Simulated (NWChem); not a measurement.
Species: C3H5N3; SMILES N#C/N=C\CN

```xyz
11

N      0.8655     2.4759    -0.4186
C      0.0406     1.6739    -0.2393
N     -0.9955     0.8563    -0.0580
C     -0.8394    -0.3845     0.2088
C      0.4475    -1.1455     0.3496
N      0.4452    -2.4481    -0.2700
H     -1.7666    -0.9684     0.3328
H      0.6522    -1.2587     1.4307
H      1.2781    -0.5362    -0.0457
H     -0.2253    -3.0796     0.1612
H      0.2271    -2.3918    -1.2618
```
Atoms are numbered in this order, from 1.

All runs: NWChem. Pople sets run with spherical d functions. Geometry: optimised at PBE0/def2-SVP. B3LYP is NWChem's, with the RPA form of VWN correlation. Vzz is the largest principal value of the second derivative of the potential at the nucleus (NWChem prints the opposite sign); η is the asymmetry. Non-relativistic.

For level B3LYP/def2-SVP:

| Quantity | Value |
|---|---|
| Vzz N1 (a.u.) | -0.683 |
| Vzz N6 (a.u.) | -1.121 |

What are these values for level CAM-B3LYP/6-31G*?


| Quantity | Value |
|---|---|
| Vzz N1 (a.u.) | -0.621 |
| Vzz N6 (a.u.) | -1.076 |
